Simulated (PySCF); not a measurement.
HfOBr, SMILES [Br][Hf]=[O] (connectivity only; charge and spin as stated), neutral, multiplicity 2.

Coordinates come from a B3LYP-D3(BJ)/def2-TZVP optimisation. The multiplicity is an assumed one; other spin states were not compared. The def2 effective core potentials stand for the cores of Hf; spin–orbit coupling is left out.

Two levels are set side by side: PBE/def2-TZVPD (PySCF) and CAM-B3LYP/def2-TZVPD (PySCF). Same geometry, gas phase. Differences are taken from unrounded values.

| quantity | CAM-B3LYP |
|---|---|
| α-spin orbital gap (eV) | 5.44 |
| β-spin orbital gap (eV) | 7.07 |
| dipole moment (D) | 4.62 |
| mean polarisability (bohr³) | 91.4 |

### Question
What does PBE give, and how far is it from CAM-B3LYP? (Estimate from the structure and the level; the computed values follow.)

### Answer

```
quantity                      PBE  PBE minus CAM-B3LYP
---------------------------  ----  -------------------
α-spin orbital gap (eV)      1.45                -3.99
β-spin orbital gap (eV)      3.21                -3.87
dipole moment (D)            4.17                -0.45
mean polarisability (bohr³)  95.5                  4.1
```

Loosely held outer electrons make PBE densities more polarisable. Differences between two approximate levels are no errors against the true value.

Rough cost on one machine, each run with all the roots and properties that it gave: CAM-B3LYP against PBE within a factor of 2.
